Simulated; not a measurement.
Bond stretch in SiH (cation, charge +1), singlet.

Levels: CASSCF(4,5)/cc-pVQZ; RCCSD = unnamed code with CCSD on RHF/cc-pVQZ, frozen core.

The active space was taken from AVAS on the full valence shells. The lowest solution found at each distance is kept, so the active orbitals can change their character along the curve. Natural occupation numbers of the active orbitals and the T1 diagnostic of RCCSD:

| R / Å | occupations | T1 |
|---|---|---|
| 1.24 | 1.99 1.87 0.06 0.06 0.01 | 0.011 |
| 1.31 | 1.99 1.87 0.06 0.06 0.01 | 0.011 |
| 1.38 | 1.99 1.88 0.06 0.06 0.02 | 0.011 |
| 1.43 | 1.98 1.88 0.06 0.06 0.02 | 0.011 |
| 1.46 | 1.98 1.88 0.06 0.06 0.02 | 0.011 |
| 1.52 | 1.98 1.88 0.06 0.06 0.02 | 0.012 |
| 1.57 | 1.98 1.88 0.06 0.06 0.03 | 0.012 |
| 1.62 | 1.97 1.88 0.06 0.06 0.03 | 0.012 |
| 1.63 | 1.97 1.88 0.06 0.06 0.03 | 0.012 |
| 1.79 | 1.96 1.88 0.06 0.06 0.05 | 0.014 |
| 1.88 | 1.95 1.88 0.06 0.05 0.05 | 0.015 |
| 2.03 | 1.94 1.87 0.09 0.05 0.05 | 0.018 |
| 2.28 | 1.93 1.82 0.15 0.05 0.05 | 0.025 |
| 2.56 | 1.92 1.72 0.26 0.05 0.05 | 0.033 |
| 2.74 | 1.92 1.64 0.35 0.05 0.05 | — |
| 3.06 | 1.92 1.48 0.51 0.04 0.04 | — |
| 3.27 | 1.92 1.38 0.62 0.04 0.04 | — |

Dashes: no converged value, or the column stops at the first point that the program doubted or that broke a chosen test of continuity, which isn't proof of a fault.

The T1 diagnostic of CCSD on the restricted reference of RCCSD exceeds 0.045 at 3.06 to 6.03 Å.
